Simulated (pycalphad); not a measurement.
CALPHAD calculation (pycalphad, COST 507 light-alloy database (1999)), 1 atm. These are 1990s assessments: newer ones move some temperatures and phases. Amounts are mole fractions of atoms. Diffusion is slow at the low end, where real alloys seldom reach equilibrium.

### Question
Give the equilibrium state of Al-71.9Cr (at.%) at 1000 K.

### Answer
BCC_A2, fraction 0.751, with 73.6 Cr at.%; ALCR2, fraction 0.249, with 66.7 Cr at.%.

### Question
Give the equilibrium state of Al-71.9Cr (at.%) at 1920 K.

### Answer
BCC_A2, fraction 0.982, with 72.1 Cr at.%; LIQUID, fraction 0.018, with 59.3 Cr at.%.

Database names, with the compositions (at.%) that they take in these runs: ALCR2: Cr 67 Al 33. BCC_A2 is bcc.
